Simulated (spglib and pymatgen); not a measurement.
Space group C2/c (No. 15); a = 10.9923 Å, b = 10.7242 Å, c = 7.4945 Å, α = γ = 90.00°, β = 130.39°

```json
[
 {"atom": "K", "site": "4e", "symmetry": "2", "x": "0.0000", "y": "0.7079", "z": "0.2500"},
 {"atom": "Gd", "site": "4e", "symmetry": "2", "x": "0.0000", "y": "0.2753", "z": "0.2500"},
 {"atom": "W", "site": "8f", "symmetry": "1", "x": "0.1957", "y": "0.0045", "z": "0.2185"},
 {"atom": "O", "site": "8f", "symmetry": "1", "x": "0.1319", "y": "0.4111", "z": "0.1862"},
 {"atom": "O", "site": "8f", "symmetry": "1", "x": "0.0189", "y": "0.1096", "z": "0.4694"},
 {"atom": "O", "site": "8f", "symmetry": "1", "x": "0.2838", "y": "0.1553", "z": "0.3731"},
 {"atom": "O", "site": "8f", "symmetry": "1", "x": "0.3115", "y": "0.4354", "z": "0.0561"}
]
```

With the formal charges K +1, Gd +3, W +6, O -2, give the electrostatic site potentials and the Ewald energy per formula unit.

Ewald energy -614.92 eV per KGd(WO4)2 (-59331 kJ/mol). Potentials: K (4e) -13.20 V, Gd (4e) -32.67 V, W (8f) -58.62 V, O (8f at 0.132, 0.411, 0.186) 23.57 V, O (8f at 0.019, 0.110, 0.469) 28.37 V, O (8f at 0.284, 0.155, 0.373) 23.47 V, O (8f at 0.311, 0.435, 0.056) 28.40 V (zero of potential: the cell average). This is the point-charge term alone, without repulsion, polarisation or covalency.

The structure is the DFT-relaxed one (GGA, GGA+U or r2SCAN) of Materials Project entry mp-505647. Worked out with spglib and pymatgen to 0.01 Å.
